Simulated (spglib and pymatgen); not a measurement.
Space group Pnma (No. 62); a = 10.489 Å, b = 8.357 Å, c = 7.288 Å, α = 90.00°, β = 90.00°, γ = 90.00°

```json
[
 {"atom": "Ba", "site": "4c", "symmetry": ".m.", "x": "0.0285", "y": "0.2500", "z": "0.8789"},
 {"atom": "Ba", "site": "8d", "symmetry": "1", "x": "0.1816", "y": "0.0249", "z": "0.4226"},
 {"atom": "Fe", "site": "4c", "symmetry": ".m.", "x": "0.4070", "y": "0.2500", "z": "0.1986"},
 {"atom": "O", "site": "4c", "symmetry": ".m.", "x": "0.2192", "y": "0.7500", "z": "0.1670"},
 {"atom": "O", "site": "4c", "symmetry": ".m.", "x": "0.0021", "y": "0.2500", "z": "0.5019"},
 {"atom": "O", "site": "8d", "symmetry": "1", "x": "0.4358", "y": "0.0561", "z": "0.2861"},
 {"atom": "O", "site": "4c", "symmetry": ".m.", "x": "0.2356", "y": "0.2500", "z": "0.1597"}
]
```

Primitive lattice vectors (Å):
```
10.4889   0.0000   0.0000
 0.0000   8.3569   0.0000
 0.0000   0.0000   7.2877
```

### Question
Give the reciprocal lattice vectors (with 2π) and the volume of the Brillouin zone.

### Answer
rows in 1/Å:
```
0.5990  0.0000  0.0000
0.0000  0.7519  0.0000
0.0000  0.0000  0.8622
```

Zone volume 0.3883 Å⁻³.

### Question
Reduce the Γ-centred 2×4×4 Monkhorst–Pack mesh by symmetry and time reversal: how many points are left?

### Answer
18 of 32.

The structure is the DFT-relaxed one (GGA, GGA+U or r2SCAN) of Materials Project entry mp-30093. (spglib and pymatgen; tolerance 0.01 Å.)
